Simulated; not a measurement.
Rows from a G0W0 calculation on AlGa2Sb3 (zincblende [001] superlattice) (G0W0 on LDA, plane waves, PAW; PAW set soft_1; 4×4×2 mesh, 1397 empty bands, screening to 150 eV, PAW set soft_1 files), in eV. Spin-orbit coupling is left out.

```csv
row,Σx,Σc,Vxc,Z
A,-7.57,-3.74,-11.46,0.76
B,-15.13,0.67,-14.18,0.75
C,-7.07,-3.72,-10.92,0.76
D,-14.78,0.17,-14.36,0.76
E,-7.40,-3.71,-11.26,0.76
F,-11.43,-3.69,-15.56,0.76
```

Question: Which rows are filled states and which are empty ones, and how can one tell?

Filled: B and D. Empty: A, C, E and F. The sign of Σc tells: for a filled state bare exchange, which holds its interaction with itself, lies below Vxc (Σx − Vxc is -0.4 eV or lower here) and screening gives part back as a positive Σc. For an empty state Σx lies above Vxc (+3.8 eV or more) and the Coulomb hole leaves Σc negative.

The run (G0W0, LDA, AlGa2Sb3, 12 atoms, k-mesh 4×4×2, cutoff 420 eV, 1397 empty bands, screening cutoff 150 eV, contour deformation) took 6.7 min on 1 × NVIDIA H100 80GB HBM3 (shared by up to 6 runs) with 3 threads of AMD EPYC 7R13 (Zen 3), shared host.

[Paths, hosts, dates, memory and timing lines, banners, echoed tables and standing remarks are left out of the program output.]

[Logs are printed without paths, hosts, clocks, repeated set-up lines and the standing remarks that a program may print on its own settings, such as how far it seeks lower states.]

[Runs of the session that timed out or met a known fault of the program may be left out.]

[Cells called generated may have been cut or substituted from an entry of the Crystallography Open Database or the Materials Project.]

[Hosts, paths, dates, database ids (printed as entryN), source tags and the programs' standing remarks are cut or masked in the printed files.]
